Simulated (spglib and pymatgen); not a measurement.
```yaml
crystal:
  lattice:
    - [2.19361, -4.87003, 0.00000]
    - [2.19361, 4.87003, 0.00000]
    - [0.00000, 0.00000, 3.42873]
  atoms:
    - { symbol: Li, position: [0.65626, 0.34374, 0.50000] }
    - { symbol: Li, position: [0.34374, 0.65626, 0.50000] }
    - { symbol: Bi, position: [0.00000, 0.00000, 0.00000] }
    - { symbol: O, position: [0.14783, 0.85217, 0.50000] }
    - { symbol: O, position: [0.85217, 0.14783, 0.50000] }
    - { symbol: O, position: [0.50000, 0.50000, 0.00000] }
```

Task: Give it as an XYZ file.

Result: 
```xyz
6
Lattice="2.1936 -4.8700 0.0000 2.1936 4.8700 0.0000 0.0000 0.0000 3.4287" Properties=species:S:1:pos:R:3 pbc="T T T"
Li     2.1936    -1.5220     1.7144
Li     2.1936     1.5220     1.7144
Bi     0.0000     0.0000     0.0000
O      2.1936     3.4302     1.7144
O      2.1936    -3.4302     1.7144
O      2.1936     0.0000     0.0000
```

Structure: Materials Project mp-753162, relaxed with DFT. (spglib and pymatgen; tolerance 0.01 Å.)
